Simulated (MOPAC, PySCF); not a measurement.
C₃H₄O, SMILES `C=CC=O` (C–C–C–O torsion 180°), neutral singlet in the gas phase. 

Cartesian coordinates (Å):
SMILES: C=CC=O
```xyz
8

C     -1.1962    -0.2048    -0.0247
C     -0.0847     0.4993     0.1637
C      1.2307    -0.1053    -0.0762
O      2.2794     0.4666     0.0727
H     -2.1816     0.2132     0.1429
H     -1.1478    -1.2376    -0.3580
H     -0.0962     1.5324     0.4963
H      1.1965    -1.1637    -0.4166
```
Charge 0, spin multiplicity 1.

All levels are single points at this geometry (PBE0-D3(BJ)/def2-TZVP); Pople sets use spherical d functions. Orbital energies aren't observables, and empty levels follow the basis.

```tsv
level	HOMO (eV)	LUMO (eV)	gap (eV)	dipole (D)	vertical IE, Delta-SCF (eV)
PBE-D3(BJ)/def2-TZVP in PySCF	-5.94	-2.92	3.02	3.13	–
TPSSh-D3(BJ)/def2-TZVP in PySCF	-6.69	-2.34	4.35	3.24	–
B3LYP/3-21G in PySCF	-6.78	-1.59	5.20	2.89	–
B3LYP/6-311+G** in PySCF	-7.41	-2.20	5.22	3.44	–
B3LYP/6-31G* in PySCF	-6.97	-1.69	5.28	3.10	9.76
BP86/6-31G* in PySCF	-5.67	-2.62	3.06	2.97	–
SVWN5/6-31G* in PySCF	-5.65	-2.75	2.91	3.00	9.79
HF/3-21G in PySCF	-10.78	2.59	13.37	3.47	–
HF/6-31G* in PySCF	-10.79	2.57	13.36	3.64	–
HF/STO-3G in PySCF	-8.82	6.09	14.92	2.00	–
AM1 in MOPAC	-10.66	-0.06	10.60	2.90	–
PM3 in MOPAC	-10.67	-0.21	10.46	2.81	–
PM6 in MOPAC	-10.21	-0.58	9.63	3.55	–
```
